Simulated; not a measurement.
CH2AlCl, SMILES `[AlH2][C]Cl` (excited singlet) (charge 0, multiplicity 1). This singlet is an excited state, 0.62 eV above the relaxed triplet at the level frozen-core CCSD(T)/cc-pVTZ // PBE0-D3(BJ)/def2-TZVP.

Cartesian coordinates (Å):
```xyz
5

Al    -0.7951     0.0365     0.0076
C      1.0482    -0.0478    -0.0119
Cl     2.6532    -0.1221    -0.0133
H     -1.5190    -1.3658    -0.0535
H     -1.3873     1.4992     0.0711
```
Charge 0, multiplicity 1.

The restricted HF start is unstable towards unrestricted orbitals.

Give the natural occupations of the active orbitals, the CASSCF energy and the corrected energy for frozen-core fic-MRCISD+Q@CASSCF(2e,2o)/cc-pVTZ // PBE0-D3(BJ)/def2-TZVP.


- natural occupations = 1.97, 0.03
- CASSCF energy = -740.3645 Ha
- corrected energy = -740.7992 Ha
- weight of the reference = 0.871
